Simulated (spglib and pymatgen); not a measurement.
```cif
data_C4Ge4Mn12
_chemical_formula_sum 'Mn12 Ge4 C4'
_space_group_name_H-M_alt 'I4/mcm'
_space_group_IT_number 140
_space_group_name_Hall '-I 4 2c'
_cell_length_a 5.27979
_cell_length_b 5.27979
_cell_length_c 8.06416
_cell_angle_alpha 90.000
_cell_angle_beta 90.000
_cell_angle_gamma 90.000
loop_
_atom_site_label
_atom_site_type_symbol
_atom_site_symmetry_multiplicity
_atom_site_Wyckoff_symbol
_atom_site_fract_x
_atom_site_fract_y
_atom_site_fract_z
_atom_site_occupancy
Mn1 Mn 8 h 0.18714 0.31286 0.00000 1
Mn2 Mn 4 a 0.00000 0.00000 0.25000 1
Ge1 Ge 4 b 0.00000 0.50000 0.25000 1
C1 C 4 c 0.00000 0.00000 0.00000 1
```

Question: What layers does a cut along (101) meet, and what is the surface unit cell?

Answer: Surface mesh 5.280 Å × 5.495 Å, angle 118.7°, area 25.45 Å². The stacking repeats (up to a lateral shift) every 4.417 Å. Layers (atoms within 0.1 Å grouped), per mesh:

```json
[
 {"layer": "1", "height (Å)": "0.00", "atoms": "C", "gap to next (Å)": "0.83"},
 {"layer": "2", "height (Å)": "0.83", "atoms": "Mn", "gap to next (Å)": "0.28"},
 {"layer": "3", "height (Å)": "1.10", "atoms": "Ge Mn", "gap to next (Å)": "0.28"},
 {"layer": "4", "height (Å)": "1.38", "atoms": "Mn", "gap to next (Å)": "0.83"},
 {"layer": "5", "height (Å)": "2.21", "atoms": "C", "gap to next (Å)": "0.83"},
 {"layer": "6", "height (Å)": "3.04", "atoms": "Mn", "gap to next (Å)": "0.28"},
 {"layer": "7", "height (Å)": "3.31", "atoms": "Ge Mn", "gap to next (Å)": "0.28"},
 {"layer": "8", "height (Å)": "3.59", "atoms": "Mn", "gap to next (Å)": "0.83"}
]
```

Coordinates from mp-22706 of the Materials Project (computed, not measured). By spglib and pymatgen, symprec 0.01 Å.
